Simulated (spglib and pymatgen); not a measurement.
Ba(AsO₃)₂: one structure

```cif
data_As8Ba4O24
_chemical_formula_sum 'Ba4 As8 O24'
_space_group_name_H-M_alt 'C2/c'
_space_group_IT_number 15
_space_group_name_Hall '-C 2yc'
_cell_length_a 7.38358
_cell_length_b 17.85108
_cell_length_c 5.00026
_cell_angle_alpha 90.000
_cell_angle_beta 128.557
_cell_angle_gamma 90.000
loop_
_atom_site_label
_atom_site_type_symbol
_atom_site_symmetry_multiplicity
_atom_site_Wyckoff_symbol
_atom_site_fract_x
_atom_site_fract_y
_atom_site_fract_z
_atom_site_occupancy
Ba1 Ba 4 e 0.00000 0.14305 0.75000 1
As1 As 4 e 0.00000 0.46546 0.25000 1
As2 As 4 e 0.00000 0.31160 0.25000 1
O1 O 8 f 0.17764 0.46967 0.10708 1
O2 O 8 f 0.18265 0.61562 0.03769 1
O3 O 8 f 0.14647 0.26723 0.14791 1
```

**Question.** List the strongest reflections for Co Kα radiation (λ = 1.79026 Å).

**Answer.** Simulated powder pattern, Co Kα, λ = 1.79026 Å (kinematic, ideal powder, no thermal factors, no anomalous dispersion; the 30 strongest lines at most, above 1 %, up to 2θ = 90°):

| 2θ (°) | d (Å) | I/Imax (%) | hkl |
|---|---|---|---|
| 18.76 | 5.494 | 17 | (110) |
| 24.95 | 4.144 | 34 | (130) |
| 28.95 | 3.582 | 100 | (021) |
| 30.71 | 3.380 | 91 | (-2 2 1) |
| 34.29 | 3.037 | 28 | (150) |
| 35.02 | 2.975 | 11 | (060) |
| 35.44 | 2.941 | 6.7 | (041) |
| 35.92 | 2.903 | 24 | (-1 5 1) |
| 36.13 | 2.887 | 31 | (200) |
| 36.93 | 2.827 | 7.2 | (-2 4 1) |
| 42.06 | 2.494 | 22 | (-2 0 2) |
| 45.13 | 2.333 | 17 | (170) |
| 46.43 | 2.271 | 6.8 | (-1 7 1) |
| 48.55 | 2.177 | 6.9 | (-2 4 2) |
| 50.73 | 2.089 | 24 | (151) |
| 51.19 | 2.072 | 11 | (260) |
| 52.97 | 2.007 | 7.0 | (-3 5 1) |
| 54.27 | 1.963 | 6.3 | (-1 5 2) |
| 54.50 | 1.955 | 12 | (002) |
| 55.02 | 1.938 | 11 | (081) |
| 55.85 | 1.911 | 9.6 | (-2 6 2) |
| 56.08 | 1.904 | 7.7 | (-2 8 1) |
| 58.70 | 1.826 | 17 | (-4 0 2) |
| 59.19 | 1.813 | 9.2 | (171) |
| 59.61 | 1.801 | 11 | (221) |
| 61.21 | 1.758 | 6.2 | (-3 7 1) |
| 62.40 | 1.728 | 6.4 | (-1 7 2) |
| 62.62 | 1.723 | 8.8 | (-4 2 1) |
| 67.96 | 1.602 | 6.7 | (-2 2 3)+(-3 3 3) |
| 70.78 | 1.546 | 9.9 | (-4 2 3) |

The structure is the DFT-relaxed one (GGA, GGA+U or r2SCAN) of Materials Project entry mp-1105233. Worked out with spglib and pymatgen to 0.01 Å.
